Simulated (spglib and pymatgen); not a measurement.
```cif
data_Ge8Pr12Rh8
_chemical_formula_sum 'Pr12 Ge8 Rh8'
_space_group_name_H-M_alt 'Pbcm'
_space_group_IT_number 57
_space_group_name_Hall '-P 2c 2b'
_cell_length_a 5.72625
_cell_length_b 8.11721
_cell_length_c 13.54166
_cell_angle_alpha 90.000
_cell_angle_beta 90.000
_cell_angle_gamma 90.000
loop_
_space_group_symop_operation_xyz
  'x, y, z'
  '-x, -y, -z'
  '-x, -y, z+1/2'
  'x, y, -z+1/2'
  'x, -y+1/2, -z'
  '-x, y+1/2, z'
  '-x, y+1/2, -z+1/2'
  'x, -y+1/2, z+1/2'
loop_
_atom_site_label
_atom_site_type_symbol
_atom_site_symmetry_multiplicity
_atom_site_Wyckoff_symbol
_atom_site_fract_x
_atom_site_fract_y
_atom_site_fract_z
_atom_site_occupancy
Pr1 Pr 4 d 0.64015 0.25011 0.25000 1
Pr2 Pr 8 e 0.14408 0.39071 0.09919 1
Ge1 Ge 4 d 0.14761 0.10364 0.25000 1
Ge2 Ge 4 c 0.64694 0.25000 0.00000 1
Rh1 Rh 8 e 0.38027 0.03781 0.09086 1
```

List the strongest reflections for Fe Kα radiation (λ = 1.93735 Å).

Simulated powder pattern, Fe Kα, λ = 1.93735 Å (kinematic, ideal powder, no thermal factors, no anomalous dispersion; the 30 strongest lines at most, above 1 %, up to 2θ = 90°):

```csv
2θ (°),d (Å),I/Imax (%),hkl
29.15,3.849,9.2,(112)
32.31,3.481,15,(022)
35.05,3.216,11,(121)
37.44,3.018,29,(023)
38.01,2.975,10,(122)
41.36,2.743,54,(114)
42.05,2.700,52,(210)
42.55,2.670,54,(123)
42.92,2.648,22,(211)
43.75,2.600,43,(024)
46.65,2.446,73,(130)
48.31,2.367,22,(124)
49.42,2.317,100,(213)
50.83,2.257,36,(006)
53.54,2.151,20,(133)
54.63,2.111,7.8,(214)
60.85,1.913,23,(140)
66.74,1.761,8.6,(143)
67.63,1.741,7.3,(044)
68.03,1.732,7.8,(216)
69.45,1.700,11,(234)
71.46,1.659,20,(136)
73.81,1.613,20,(323)
76.05,1.573,12,(217)
78.04,1.539,8.0,(324)
82.03,1.476,11,(153)
83.19,1.459,10,(146)
84.97,1.434,10,(218)
85.17,1.432,13,(400)
88.33,1.390,16,(340)
```

The structure is the DFT-relaxed one (GGA, GGA+U or r2SCAN) of Materials Project entry mp-1209485. Worked out with spglib and pymatgen to 0.01 Å.
